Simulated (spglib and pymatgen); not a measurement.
Simulated powder pattern, Cu Kα1, λ = 1.54056 Å (kinematic, ideal powder, no thermal factors, no anomalous dispersion; the 14 strongest lines at most, above 1 %, up to 2θ = 90°):

| 2θ (°) | I/Imax (%) |
|---|---|
| 7.42 | 39 |
| 22.39 | 23 |
| 23.75 | 15 |
| 35.44 | 26 |
| 36.75 | 100 |
| 40.59 | 17 |
| 41.61 | 15 |
| 47.96 | 54 |
| 48.40 | 15 |
| 51.30 | 38 |
| 61.03 | 9.5 |
| 70.17 | 16 |
| 70.52 | 9.1 |
| 81.92 | 16 |

Task: Pick the candidate that matches the pattern.
A. PrScSi, I4/mmm (No. 139), a = b = 4.3109 Å, c = 16.0237 Å, α = β = γ = 90.00°
B. ScSiNi, Pnma (No. 62), a = 6.4224 Å, b = 3.9932 Å, c = 6.9069 Å, α = β = γ = 90.00°
C. ScSi3Ni2, I4/mmm (No. 139), a = b = 3.7904 Å, c = 23.7998 Å, α = β = γ = 90.00°
D. Sc(CoSi)2, I4/mmm (No. 139), a = b = 3.7492 Å, c = 9.5391 Å, α = β = γ = 90.00°

Result: C, ScSi3Ni2, I4/mmm (No. 139), a = b = 3.7904 Å, c = 23.7998 Å, α = β = γ = 90.00°

Other candidates: Sc(CoSi)2, DFT-relaxed, Materials Project mp-4131; ScSiNi, DFT-relaxed, Materials Project mp-22426; PrScSi, DFT-relaxed, Materials Project mp-1024960.

Structure: Materials Project mp-15605, relaxed with DFT. (spglib and pymatgen; tolerance 0.01 Å.)
